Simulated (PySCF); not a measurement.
Mg₄, SMILES [Mg]12[Mg]3[Mg]1[Mg]23 (connectivity only; charge and spin as stated), neutral, multiplicity 1. Geometry: PBE-D3(BJ)/def2-TZVP.

Method: PySCF with PBE-D3(BJ)/def2-TZVP.

Harmonic wavenumbers (cm⁻¹): 148, 148, 174, 174, 174, 199. Rotational constants (GHz): 2.201, 2.201, 2.201; symmetry number 12.

Work out the zero-point energy and the ideal-gas rigid-rotor harmonic-oscillator thermochemistry at 298.15 K and 1 atm.

ZPE = ½ Σ hcν = ½ × 1017 cm⁻¹ = 6.08 kJ/mol. H − E(el) = 25.62 kJ/mol. Entropy in J/(mol K): translation 165.83, rotation 95.66, vibration 61.58, total 323.08. G − E(el) = -70.71 kJ/mol. Cp = 80.43 J/(mol K). Modes under 150 cm⁻¹ make the vibrational entropy uncertain.
